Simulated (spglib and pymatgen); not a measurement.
Total pair distribution g(r) of the ideal crystal, all pairs weighted alike, broadened by a Gaussian of σ = 0.08 Å:

```
r (Å) | g(r)
      2.4 |  0.00
      2.5 |  0.01
      2.6 | ## 0.36
      2.7 | ############### 3.35
      2.8 | ############################## 6.79
      2.9 | ############# 2.97
      3.0 | ## 0.34
      3.1 | ##### 1.04
      3.2 | ################ 3.59
      3.3 | ############ 2.63
      3.4 | ## 0.40
      3.5 |  0.01
      3.6 |  0.00
      3.7 |  0.00
      3.8 |  0.00
      3.9 |  0.00
      4.0 |  0.00
      4.1 |  0.00
      4.2 |  0.00
      4.3 |  0.02
      4.4 | ## 0.42
      4.5 | ########### 2.60
      4.6 | ################ 3.55
      4.7 | ##### 1.07
      4.8 |  0.07
      4.9 |  0.00
      5.0 |  0.00
      5.1 |  0.03
      5.2 | ### 0.78
      5.3 | ################## 4.18
      5.4 | ###################### 5.00
      5.5 | ######### 2.07
      5.6 | ######## 1.73
      5.7 | ### 0.79
      5.8 |  0.09
      5.9 |  0.00
      6.0 |  0.00
```

Question: To which candidate does the pair distribution belong?
(A) Te2W, P6₃/mmc (No. 194), a = b = 3.5616 Å, c = 14.8472 Å, α = β = 90.00°, γ = 120.00°
(B) NbW, Cmmm (No. 65), a = 3.2349 Å, b = 4.5473 Å, c = 4.5985 Å, α = β = γ = 90.00°
(C) Si2W, I4/mmm (No. 139), a = b = 3.2147 Å, c = 7.8021 Å, α = β = γ = 90.00°
(D) WC, P-6m2 (No. 187), a = b = 2.9166 Å, c = 2.8394 Å, α = β = 90.00°, γ = 120.00°

Answer: B, NbW, Cmmm (No. 65), a = 3.2349 Å, b = 4.5473 Å, c = 4.5985 Å, α = β = γ = 90.00°

Other candidates: WC, DFT-relaxed, Materials Project mp-1894; Te2W, DFT-relaxed, Materials Project mp-1019322; Si2W, DFT-relaxed, Materials Project mp-1620.

The structure is the DFT-relaxed one (GGA, GGA+U or r2SCAN) of Materials Project entry mp-1220316. (spglib and pymatgen; tolerance 0.01 Å.)
